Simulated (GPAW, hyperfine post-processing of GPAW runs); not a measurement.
# LiMnF3: isotropic lines and sites in a paramagnetic 7Li spectrum

Calculated values: DFT, revPBE+U, plane-wave PAW, GPAW setups, collinear spin, scalar-relativistic (GPAW), contact and point-dipole shifts scaled to 298 K with Θ = 0 K (a pure Curie law); spin-only moments, above the ordering temperature.

```
Mn F Li
1.0
     2.68501    1.55019    4.73796
    -2.68501    1.55019    4.73796
     0.00000   -3.10038    4.73796
Mn F Li
2 6 2
Direct
  0.35429 0.35429 0.35429
  0.64572 0.64572 0.64572
  0.75828 0.44260 0.04946
  0.95054 0.24172 0.55741
  0.55741 0.95054 0.24172
  0.44260 0.04946 0.75828
  0.04946 0.75828 0.44260
  0.24172 0.55741 0.95054
  0.85693 0.85693 0.85693
  0.14308 0.14308 0.14308
```

7Li MAS at 9.4 T (155.6 MHz), 62.5 kHz, 298 K; contact and dipolar shift alone, no orbital or quadrupolar part; lines under 1.5 % of the strongest are left out. NMR lines, with heights relative to the strongest:

| position (ppm) | intensity |
| --- | --- |
| -837.8 | 3.6 |
| -436.0 | 28 |
| -34.2 | 100 |
| 367.6 | 58 |
| 769.4 | 27 |
| 1171.2 | 41 |
| 1573.0 | 13 |
| 1974.7 | 4.5 |

**Question.** Which lines are isotropic ones rather than spinning sidebands, and which Li atoms give them?

Sidebands are spaced by 402 ppm (the spinning rate over the resonance of 155.6 MHz). An isotropic line need not be the tallest: it is the area-weighted centre of its own family of sidebands, and the one that stays put when the rate is changed. Isotropic shifts: 368 ppm for atom 9 and the 1 atom equivalent to it (10 Mn through links of 85° (3), 119° (3) and 130 to 133° (6)), reduced anisotropy 1392 ppm.

Measured cost of this study's runs, whether or not they are used above (GPAW, SCF, LiMnF3, 10 atoms, k-mesh 4×4×4), all on 4 MPI ranks of Arm Neoverse V1, shared host:

| level | cutoff | runs | wall time |
| --- | --- | --- | --- |
| revPBE+U, spin-polarised | 500 eV | 4 | 53 to 62 s each |
| revPBE, spin-polarised | 500 eV | 1 | 59 s |
| LDA+U, spin-polarised | 500 eV | 1 | 51 s |
| revPBE+U, spin-polarised | 650 eV | 1 | 90 s |

[Logs are printed without paths, hosts, clocks, repeated set-up lines and the standing remarks that a program may print on its own settings, such as how far it seeks lower states.]

[Hosts, paths, dates, database ids (printed as entryN), source tags and the programs' standing remarks are cut or masked in the printed files.]
